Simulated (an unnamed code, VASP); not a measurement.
# PbO (Litharge): VASP beside the unnamed code, part 2 of 2

Wanted: the spread between two codes on one cell, functional and k mesh.

VASP 6.6.1 and the unnamed code.

So far. Step 2 (VASP: band structure, LDA): The PAW data sets were made with PBE, though LDA sets exist; this is a small mismatch. At this level the cell is under a tension of 3.3 GPa, so at these settings it is away from equilibrium.

The database entry behind the starting cell differs from later determinations by our own check (an axis about 0.4 % long against later determinations), so it need not match the best structure at ambient conditions.

## (6) VASP: band structure, PBEsol

Level of this step: PBEsol; plane waves and PAW (Pb_d, O) (VASP).

The same path points are solved in both programs, so levels can be compared one by one.

The input, INCAR:

```
SYSTEM = PbO
PREC = Accurate
ENCUT = 520
EDIFF = 1E-06
NELM = 100
ISMEAR = 0
SIGMA = 0.02
LREAL = .FALSE.
ALGO = Normal
GGA = PS
NBANDS = 34
LORBIT = 11
LWAVE = .FALSE.
LCHARG = .FALSE.
KPAR = 4
NCORE = 2
```

The input, POSCAR:

```
PbO
1.0
    3.9900000000      0.0000000000      0.0000000000
    0.0000000000      3.9900000000      0.0000000000
    0.0000000000      0.0000000000      5.0100000000
Pb O
2 2
Direct
    0.0000000000      0.5000000000      0.2400000000
    0.5000000000      0.0000000000      0.7600000000
    0.0000000000      0.0000000000      0.0000000000
    0.5000000000      0.5000000000      0.0000000000
```

The input, KPOINTS:

```
Automatic mesh
0
Gamma
4 4 3
0 0 0
```

The input, KPOINTS_OPT:

```
Line mode
16
Line-mode
Reciprocal
  0.00000000   0.00000000   0.00000000 GAMMA
  0.00000000   0.50000000   0.00000000 X

  0.00000000   0.50000000   0.00000000 X
  0.50000000   0.50000000   0.00000000 M

  0.50000000   0.50000000   0.00000000 M
  0.00000000   0.00000000   0.00000000 GAMMA

  0.00000000   0.00000000   0.00000000 GAMMA
  0.00000000   0.00000000   0.50000000 Z

  0.00000000   0.00000000   0.50000000 Z
  0.00000000   0.50000000   0.50000000 R

  0.00000000   0.50000000   0.50000000 R
  0.50000000   0.50000000   0.50000000 A

  0.50000000   0.50000000   0.50000000 A
  0.00000000   0.00000000   0.50000000 Z

  0.00000000   0.50000000   0.00000000 X
  0.00000000   0.50000000   0.50000000 R

  0.50000000   0.50000000   0.00000000 M
  0.50000000   0.50000000   0.50000000 A
```

The projector-augmented-wave data sets are Pb_d and O (PBE family, release 64).

On the command line:

```bash
$ mpirun -np 8 vasp_std
```

Numbers of over 12 decimals in the logs are rounded to 6 here.

What it wrote:

```text
[banner, memory and clock lines left out]
running    8 mpi-ranks, on    1 nodes
[...]
[... a notice as in an earlier step ...]

 LDA part: xc-table for (Slater+PW92), standard interpolation
 POSCAR, INCAR and KPOINTS ok, starting setup
[...]
entering main loop
       N       E                     dE             d eps       ncg     rms          rms(c)
DAV:   1     0.458329825452E+03    0.45833E+03   -0.18929E+04   816   0.140E+03
DAV:   2     0.302012804786E+02   -0.42813E+03   -0.40087E+03   832   0.389E+02
DAV:   3    -0.244188433898E+02   -0.54620E+02   -0.52977E+02   994   0.152E+02
DAV:   4    -0.268991728723E+02   -0.24803E+01   -0.24715E+01  1000   0.330E+01
[...]
DAV:  12    -0.228624234508E+02    0.18790E-04   -0.14439E-04  1212   0.941E-02    0.103E-02
DAV:  13    -0.228624211664E+02    0.22844E-05   -0.23081E-05  1198   0.363E-02    0.428E-03
DAV:  14    -0.228624209886E+02    0.17785E-06   -0.29633E-06   880   0.963E-03
   1 F= -.22862421E+02 E0= -.22862421E+02  d E =-.218164E-22
 Start KPOINTS_OPT (optional k-point list driver)
k-point batch [1-12\144]
       N       E                     dE             ncg
DAV:   1     0.277205148454E+04   -0.11933E+04      816
DAV:   2    -0.227751628677E+04   -0.50496E+04      840
DAV:   3    -0.290235428246E+04   -0.62484E+03      946
DAV:   4    -0.293261080733E+04   -0.30257E+02     1006
DAV:   5    -0.293368063305E+04   -0.10698E+01     1128
DAV:   6    -0.293371780534E+04   -0.37172E-01     1146
DAV:   7    -0.293371836921E+04   -0.56387E-03     1136
DAV:   8    -0.293371838608E+04   -0.16866E-04      990
DAV:   9    -0.293371838625E+04   -0.16533E-06      712
[...]
k-point batch [133-144\144]
       N       E                     dE             ncg
DAV:   1     0.260245065291E+04   -0.14477E+05      816
DAV:   2    -0.230871439867E+04   -0.49112E+04      840
DAV:   3    -0.292558537613E+04   -0.61687E+03     1014
DAV:   4    -0.295289573936E+04   -0.27310E+02      992
DAV:   5    -0.295388734964E+04   -0.99161E+00     1168
DAV:   6    -0.295392011959E+04   -0.32770E-01     1092
DAV:   7    -0.295392117562E+04   -0.10560E-02     1154
DAV:   8    -0.295392118254E+04   -0.69262E-05     1036
DAV:   9    -0.295392118267E+04   -0.13004E-06      708
```

From OUTCAR (step 6):

```text
  Total       -0.3379648     -0.3379648     -0.5386214      0.0000000     -0.0000000      0.0000000
  in kB       -6.7888870     -6.7888870    -10.8195862      0.0000000     -0.0000000      0.0000000
  external PRESSURE =      -8.1324534 kB  Pullay stress =       0.0000000 kB

 POSITION                                       TOTAL-FORCE (eV/Angst)
 -----------------------------------------------------------------------------------
      0.00000      1.99500      1.20240         0.000000      0.000000     -0.290374
      1.99500      0.00000      3.80760        -0.000000      0.000000      0.290374
      0.00000      0.00000      0.00000         0.000000      0.000000      0.000000
      1.99500      1.99500      0.00000         0.000000     -0.000000      0.000000
 -----------------------------------------------------------------------------------
    total drift:                                0.000000      0.000000      0.000000

  FREE ENERGIE OF THE ION-ELECTRON SYSTEM (eV)
  ---------------------------------------------------
  free  energy   TOTEN  =       -22.8624209886 eV

  energy  without entropy=      -22.8624209886  energy(sigma->0) =      -22.86242099

[... 2 parts as in an earlier step ...]

[... 1 further part left out ...]
[key lines of the parts left out:]
E-fermi :   5.0260
```

The run ends at a pressure of -0.81 GPa, with forces up to 0.29 eV/Å.

## (7) the unnamed code: band structure, PBEsol

The same cell, functional, mesh and smearing now go to the unnamed code, which takes its cutoff from its data sets.

The input, input.yaml:

```yaml
crystal:
  lattice:
    - [3.99, 0.0, 0.0]
    - [0.0, 3.99, 0.0]
    - [0.0, 0.0, 5.01]
  atoms:
    - { symbol: Pb, position: [0.0, 0.5, 0.24] }
    - { symbol: Pb, position: [0.5, 0.0, 0.76] }
    - { symbol: O, position: [0.0, 0.0, 0.0] }
    - { symbol: O, position: [0.5, 0.5, 0.0] }
hamiltonian:
  xc: pbesol
  pseudopotentials: { kind: paw }
kpoints:
  mp_grid: { grid: [4, 4, 3] }
  band_path:
    path:
      - [0.0, 0.0, 0.0]
      - [0.0, 0.13333, 0.0]
      - [0.0, 0.3, 0.0]
      - [0.0, 0.46667, 0.0]
      - [0.1, 0.5, 0.0]
      - [0.26667, 0.5, 0.0]
      - [0.43333, 0.5, 0.0]
      - [0.5, 0.5, 0.0]
      - [0.43333, 0.43333, 0.0]
      - [0.26667, 0.26667, 0.0]
      - [0.1, 0.1, 0.0]
      - [0.06667, 0.06667, 0.0]
      - [0.0, 0.0, 0.03333]
      - [0.0, 0.0, 0.2]
      - [0.0, 0.0, 0.36667]
      - [0.0, 0.0, 0.5]
      - [0.0, 0.16667, 0.5]
      - [0.0, 0.3, 0.5]
      - [0.0, 0.46667, 0.5]
      - [0.1, 0.5, 0.5]
      - [0.26667, 0.5, 0.5]
      - [0.43333, 0.5, 0.5]
      - [0.43333, 0.43333, 0.5]
      - [0.26667, 0.26667, 0.5]
      - [0.1, 0.1, 0.5]
      - [0.0, 0.5, 0.03333]
      - [0.0, 0.5, 0.2]
      - [0.0, 0.5, 0.36667]
      - [0.5, 0.5, 0.0]
      - [0.5, 0.5, 0.16667]
      - [0.5, 0.5, 0.33333]
      - [0.5, 0.5, 0.5]
    npoints: 1
scf:
  occupations: { method: gaussian, width: 0.02 }
  n_extra_bands: 8
output:
  forces: true
  stress: true
  eigenvalues: true
```

On the command line:

```bash
$ dft run input.yaml --threads 2 --pin off --max-ram 4608MiB --backend cpu --events-out ev --progress --plain --runs-dir out
```

What it wrote:

```text
[...]
Crystal: 4 atoms, lattice volume = 79.760 Å³
Basis set: ecut = 420 eV, 1569 PW (Γ), exchange–correlation on 54×54×72 points (8 copies of the dense FFT grid, shifted against one another)
Bands: 28, of which v1, the nominal top of the filled ones, is band 20 counted from 1 (19 counted from 0)
Symmetry: 16 space group operations
[...]
k-points: 12 of 48
[...]
k-point 0: bands = [... 16 lower, 6.6440, 6.7243, 6.7243, 8.2897, 10.6540, 13.8159, 13.8159, 13.8159, ... 4 higher]
  k-point 1: bands = [... 16 lower, 6.6117, 6.7035, 6.7035, 7.6931, 10.2518, 12.4465, 12.4465, 12.8518, ... 4 higher]
  k-point 2: bands = [... 16 lower, 5.8505, 6.3162, 6.4155, 8.0833, 11.7938, 11.8137, 13.7645, 14.1383, ... 4 higher]
  k-point 11: bands = [... 16 lower, 6.1692, 6.1692, 7.3391, 7.3391, 10.7796, 10.7796, 13.8894, 13.8894, ... 4 higher]
[key lines of the parts left out:]
SCF converged after 7 iterations
Free energy (F): -24630.897213 eV
Fermi energy:    8.837168 eV
P = ⅓ Tr σ = -0.8853 GPa (-8.853 kbar)
```

Run time: 1.6 s. Hardware: 2 threads of Arm Neoverse V2, shared host; peak memory 0.32 GiB; 3 s of CPU time.

## (8) Differences

What differs besides the data sets and the points named for the pairs above, as far as they apply: VASP leaves aspherical gradient terms in its spheres out (LASPH is not set), the unnamed code keeps them. Total energies have different zeros and are not compared.

The two programs side by side:

```tsv
quantity	unnamed code	VASP	difference
pressure (GPa)	-0.89	-0.81	-0.07
gap over the path points (eV)	1.086	1.091	-0.005
```

Forces (eV/Å; atoms numbered as in POSCAR):

```tsv
atom	unnamed code x, y, z	VASP x, y, z
Pb1	0.000, 0.000, -0.332	0.000, 0.000, -0.290
Pb2	0.000, 0.000, 0.332	0.000, 0.000, 0.290
O3	0.000, 0.000, 0.000	0.000, 0.000, 0.000
O4	0.000, 0.000, 0.000	0.000, 0.000, 0.000
```

Levels at points of the path, from each program's valence-band top (eV; 4 filled, then empty):

```tsv
k (reciprocal lattice)	unnamed code	VASP
0.000 0.000 0.000	-1.66 -1.57 -1.57 -0.01 2.35 5.52 5.52	-1.65 -1.57 -1.57 -0.01 2.34 5.50 5.52
0.000 0.133 0.000	-2.03 -1.70 -1.63 -0.01 2.83 4.38 5.61	-2.02 -1.69 -1.63 -0.01 2.82 4.38 5.62
0.000 0.300 0.000	-2.57 -2.15 -2.00 -0.43 3.30 3.64 5.51	-2.56 -2.14 -2.00 -0.43 3.30 3.63 5.51
0.000 0.467 0.000	-3.02 -2.79 -1.82 -1.47 3.28 3.40 6.41	-3.02 -2.79 -1.82 -1.46 3.27 3.40 6.41
0.100 0.500 0.000	-2.69 -2.69 -1.60 -1.60 3.21 3.21 5.98	-2.69 -2.69 -1.59 -1.59 3.21 3.21 5.97
0.267 0.500 0.000	-2.10 -2.10 -1.36 -1.36 2.33 2.33 5.32	-2.10 -2.10 -1.36 -1.36 2.33 2.33 5.32
0.433 0.500 0.000	-1.70 -1.70 -1.03 -1.03 1.23 1.23 5.18	-1.69 -1.69 -1.02 -1.02 1.24 1.24 5.17
0.500 0.500 0.000	-1.66 -1.66 -0.96 -0.96 1.09 1.09 5.17	-1.66 -1.66 -0.95 -0.95 1.09 1.09 5.16
0.433 0.433 0.000	-1.90 -1.53 -1.22 -0.98 1.32 1.40 5.11	-1.89 -1.52 -1.21 -0.97 1.32 1.41 5.11
0.267 0.267 0.000	-2.77 -2.74 -1.16 -0.59 2.81 3.22 4.72	-2.76 -2.73 -1.16 -0.58 2.82 3.21 4.71
```

The forces differ by 17 meV/Å r.m.s., which is 14.2 % of the r.m.s. force of 0.12 eV/Å (both taken over all components). Among the levels compared (up to four filled and three empty ones at each point), filled levels agree within 8 meV and empty ones within 22 meV. The unnamed code's pressure holds a Pulay correction of 0.33 GPa; VASP's holds none.

## (9) Further runs

The difference is large enough to ask for its cause, so further runs change the set-up of one program at a time, as the table lists.

```tsv
run	r.m.s. force difference (meV/Å)
as above	17
cores kept as stored, as VASP does, whose cores stay as stored	16
The unnamed code's all-electron LAPW method	16
The unnamed code's larger PAW set (cutoff 900 eV)	13
norm-conserving potentials (cutoff 1143 eV)	20
```

Wall times of the further runs, in the table's order: the unnamed code 1.6 s, the unnamed code 20 s, the unnamed code 4.8 s and the unnamed code 4.7 s, on 2 threads of Arm Neoverse V2, shared host.

## (10) the unnamed code: band structure, r2SCAN

The same path points are solved in both programs, so levels can be compared one by one.

Edit input.yaml of step 7 so:

```diff
@@ -11,3 +11,3 @@
 hamiltonian:
-  xc: pbesol
+  xc: r2scan
   pseudopotentials: { kind: paw }
@@ -18,2 +18,3 @@
       - [0.0, 0.0, 0.0]
+      - [0.0, 0.06667, 0.0]
       - [0.0, 0.13333, 0.0]
@@ -28,3 +29,2 @@
       - [0.1, 0.1, 0.0]
-      - [0.06667, 0.06667, 0.0]
       - [0.0, 0.0, 0.03333]
@@ -57 +57,5 @@
   eigenvalues: true
+  write_density: true
+  write_potential: true
+  elf: true
+  volumetric_format: npy
```

What it wrote:

```text
[...]
Crystal: 4 atoms, lattice volume = 79.760 Å³
Basis set: ecut = 500 eV, 2051 PW (Γ), exchange–correlation on 120×120×160 points (64 copies of the dense FFT grid, shifted against one another)
Bands: 28, of which v1, the nominal top of the filled ones, is band 20 counted from 1 (19 counted from 0)
Symmetry: 16 space group operations
[...]
k-points: 12 of 48
[...]
k-point 0: bands = [... 16 lower, 6.4629, 6.5512, 6.5512, 8.2378, 11.0898, 14.1756, 14.1756, 14.2321, ... 4 higher]
  k-point 1: bands = [... 16 lower, 6.4338, 6.5323, 6.5323, 7.5854, 10.6696, 12.8008, 12.8008, 13.1323, ... 4 higher]
  k-point 2: bands = [... 16 lower, 5.7111, 6.1462, 6.2530, 7.9797, 12.1529, 12.2277, 14.1938, 14.5132, ... 4 higher]
  k-point 11: bands = [... 16 lower, 6.0180, 6.0180, 7.1691, 7.1691, 11.0938, 11.0938, 14.3130, 14.3130, ... 4 higher]
[key lines of the parts left out:]
SCF converged after 7 iterations
Free energy (F): -24978.639099 eV
Fermi energy:    8.967152 eV
P = ⅓ Tr σ = -0.2904 GPa (-2.904 kbar)
```

Elapsed: 3.7 s, on 2 threads; peak memory 0.48 GiB; 7.1 s of CPU time.

## (11) VASP: band structure, r2SCAN

The same cell, functional, mesh and smearing now go to VASP, with its own data sets and cutoff.

Edit INCAR of step 6 so:

```diff
@@ -9,3 +9,4 @@
 ALGO = Normal
-GGA = PS
+METAGGA = R2SCAN
+LASPH = .TRUE.
 NBANDS = 34
```

POSCAR is that of step 6.

KPOINTS is that of step 6.

KPOINTS_OPT is that of step 6.

On the command line:

```bash
$ mpirun -np 8 vasp_std
```

What it wrote:

```text
[banner, memory and clock lines left out]
running    8 mpi-ranks, on    1 nodes
[...]
[... a notice as in an earlier step ...]

 LDA part: xc-table for (None), standard interpolation
 POSCAR, INCAR and KPOINTS ok, starting setup
[...]
entering main loop
       N       E                     dE             d eps       ncg     rms          rms(c)
DAV:   1     0.355674197411E+03    0.35567E+03   -0.19348E+04   816   0.143E+03
DAV:   2    -0.860094063057E+02   -0.44168E+03   -0.41329E+03   832   0.398E+02
DAV:   3    -0.142487045783E+03   -0.56478E+02   -0.54790E+02  1002   0.156E+02
DAV:   4    -0.145086018551E+03   -0.25990E+01   -0.25902E+01   984   0.341E+01
[...]
DAV:  13    -0.129497293164E+03    0.30084E-04   -0.40591E-04   968   0.125E-01    0.351E-02
DAV:  14    -0.129497284388E+03    0.87760E-05   -0.35185E-05  1098   0.519E-02    0.809E-03
DAV:  15    -0.129497284195E+03    0.19322E-06   -0.43949E-06  1022   0.151E-02
   1 F= -.12949728E+03 E0= -.12949728E+03  d E =-.109814E-21
 Start KPOINTS_OPT (optional k-point list driver)
k-point batch [1-12\144]
       N       E                     dE             ncg
DAV:   1     0.273258103358E+04   -0.12328E+04      816
DAV:   2    -0.249781411904E+04   -0.52304E+04      832
DAV:   3    -0.314987415187E+04   -0.65206E+03      960
DAV:   4    -0.318045319380E+04   -0.30579E+02      996
DAV:   5    -0.318155119027E+04   -0.10980E+01     1144
DAV:   6    -0.318158665649E+04   -0.35466E-01     1092
DAV:   7    -0.318158766940E+04   -0.10129E-02     1160
DAV:   8    -0.318158767625E+04   -0.68423E-05     1042
DAV:   9    -0.318158767635E+04   -0.10659E-06      686
[...]
k-point batch [133-144\144]
       N       E                     dE             ncg
DAV:   1     0.256038310303E+04   -0.14519E+05      816
DAV:   2    -0.252945884737E+04   -0.50898E+04      840
DAV:   3    -0.317361264167E+04   -0.64415E+03     1002
DAV:   4    -0.320125070170E+04   -0.27638E+02     1000
DAV:   5    -0.320229546954E+04   -0.10448E+01     1150
DAV:   6    -0.320233062918E+04   -0.35160E-01     1090
DAV:   7    -0.320233162990E+04   -0.10007E-02     1156
DAV:   8    -0.320233163834E+04   -0.84338E-05     1048
DAV:   9    -0.320233163848E+04   -0.14576E-06      708
```

OUTCAR, selected parts (step 11):

```text
  Total        0.1845289      0.1845289     -0.0609306      0.0000000      0.0000000      0.0000000
  in kB        3.7067333      3.7067333     -1.2239469      0.0000000      0.0000000      0.0000000
  external PRESSURE =       2.0631732 kB  Pullay stress =       0.0000000 kB

 POSITION                                       TOTAL-FORCE (eV/Angst)
 -----------------------------------------------------------------------------------
      0.00000      1.99500      1.20240        -0.000000      0.000000     -0.291346
      1.99500      0.00000      3.80760         0.000000     -0.000000      0.291346
      0.00000      0.00000      0.00000        -0.000000      0.000000     -0.000000
      1.99500      1.99500      0.00000         0.000000     -0.000000     -0.000000
 -----------------------------------------------------------------------------------
    total drift:                                0.000000      0.000000      0.000000

  FREE ENERGIE OF THE ION-ELECTRON SYSTEM (eV)
  ---------------------------------------------------
  free  energy   TOTEN  =      -129.4972841950 eV

  energy  without entropy=     -129.4972841950  energy(sigma->0) =     -129.49728420

[... 2 parts as in an earlier step ...]

[... 1 further part left out ...]
[key lines of the parts left out:]
E-fermi :   4.9784
```

The run ends at a pressure of 0.21 GPa, with forces up to 0.29 eV/Å.

## (12) Comparison

What differs besides the data sets and the points named for the pairs above, as far as they apply: VASP keeps PBE cores, the unnamed code makes them for the functional; the cutoff is 500 eV in the unnamed code and 520 eV in VASP. Total energies have different zeros and are not compared.

The two programs side by side:

```tsv
quantity	unnamed code	VASP	difference
pressure (GPa)	-0.29	0.21	-0.50
gap over the path points (eV)	1.458	1.457	+0.001
```

Forces (eV/Å; atoms numbered as in POSCAR):

```tsv
atom	unnamed code x, y, z	VASP x, y, z
Pb1	0.000, 0.000, -0.396	0.000, 0.000, -0.291
Pb2	0.000, 0.000, 0.396	0.000, 0.000, 0.291
O3	0.000, 0.000, 0.000	0.000, 0.000, 0.000
O4	0.000, 0.000, 0.000	0.000, 0.000, 0.000
```

Levels at points of the path, from each program's valence-band top (eV; 4 filled, then empty):

```tsv
k (reciprocal lattice)	unnamed code	VASP
0.000 0.000 0.000	-1.78 -1.69 -1.69 0.00 2.85 5.94 5.94	-1.77 -1.68 -1.68 0.00 2.83 5.94 5.94
0.000 0.067 0.000	-1.89 -1.72 -1.68 0.00 2.98 5.45 5.96	-1.89 -1.71 -1.68 0.00 2.96 5.44 5.96
0.000 0.133 0.000	-2.13 -1.81 -1.74 -0.02 3.32 4.80 6.04	-2.12 -1.80 -1.74 -0.02 3.29 4.79 6.04
0.000 0.300 0.000	-2.64 -2.25 -2.10 -0.48 3.72 4.11 6.00	-2.64 -2.25 -2.09 -0.48 3.71 4.09 5.99
0.000 0.467 0.000	-3.11 -2.90 -1.89 -1.53 3.69 3.82 6.93	-3.11 -2.90 -1.88 -1.52 3.68 3.81 6.93
0.100 0.500 0.000	-2.77 -2.77 -1.67 -1.67 3.62 3.62 6.44	-2.77 -2.77 -1.67 -1.67 3.61 3.61 6.44
0.267 0.500 0.000	-2.17 -2.17 -1.46 -1.46 2.69 2.69 5.79	-2.16 -2.16 -1.46 -1.46 2.69 2.69 5.78
0.433 0.500 0.000	-1.79 -1.79 -1.13 -1.13 1.60 1.60 5.67	-1.79 -1.79 -1.12 -1.12 1.60 1.60 5.65
0.500 0.500 0.000	-1.76 -1.76 -1.07 -1.07 1.46 1.46 5.66	-1.76 -1.76 -1.06 -1.06 1.46 1.46 5.64
0.433 0.433 0.000	-1.98 -1.63 -1.31 -1.09 1.68 1.77 5.59	-1.98 -1.62 -1.30 -1.08 1.68 1.76 5.58
```

The forces differ by 43 meV/Å r.m.s., which is 35.9 % of the r.m.s. force of 0.12 eV/Å (both taken over all components). Among the levels compared (up to four filled and three empty ones at each point), filled levels agree within 11 meV and empty ones within 38 meV.

## (13) Further runs

The difference is large enough to ask for its cause, so further runs change the set-up of one program at a time, as the table lists.

```tsv
run	r.m.s. force difference (meV/Å)
as above	43
cores kept as stored, as VASP does	40
The unnamed code's all-electron LAPW method	45
The unnamed code's larger PAW set (cutoff 900 eV)	43
norm-conserving potentials (cutoff 1290 eV)	49
```

Wall times of the further runs, in the table's order: the unnamed code 3.4 s, the unnamed code 24 s, the unnamed code 8.4 s and the unnamed code 13 s, on 2 threads of Arm Neoverse V2, shared host.

## (14) What came out

```yaml
r_m_s_force_difference_band_structure_lda: 17 % of the r.m.s. force
r_m_s_force_difference_band_structure_pbesol: 17 meV/Å
r_m_s_force_difference_band_structure_r2scan: 43 meV/Å
```

What this shows: The r.m.s. force difference is 17 % of the r.m.s. force (band structure, LDA), beyond the 3 % picked in this series as the mark of a large difference. For band structure, LDA: with norm-conserving potentials (cutoff 1143 eV) the r.m.s. force difference shrinks in size, from 17 to 6.9 % of the r.m.s. force. The all-electron run, which needs no data set, lies 16 % of the r.m.s. force from VASP, against 17 for the unnamed code's PAW result. For band structure, PBEsol: no further run halves the r.m.s. force difference; only the unnamed code's side was varied, and the unnamed code's runs with other potentials lie closer to each other than to VASP, which for this quantity points to VASP's side; this was not tested here. The all-electron run, which needs no data set, lies 16 meV/Å from VASP, against 17 for the unnamed code's PAW result. For band structure, r2SCAN: no further run halves the r.m.s. force difference; only the unnamed code's side was varied, and the unnamed code's runs with other potentials lie closer to each other than to VASP, which for this quantity points to VASP's side; this was not tested here. 3 further runs on this material are not shown. Differences of this kind measure data sets and numerical settings, not the functional's error against experiment.

[Lines on the potential files, build, host, timing and source positions are cut from VASP's logs without a mark.]

[Logs are printed without paths, hosts, clocks, repeated set-up lines and the standing remarks that a program may print on its own settings, such as how far it seeks lower states.]

[Hosts, paths, dates, database ids (printed as entryN), source tags and the programs' standing remarks are cut or masked in the printed files.]
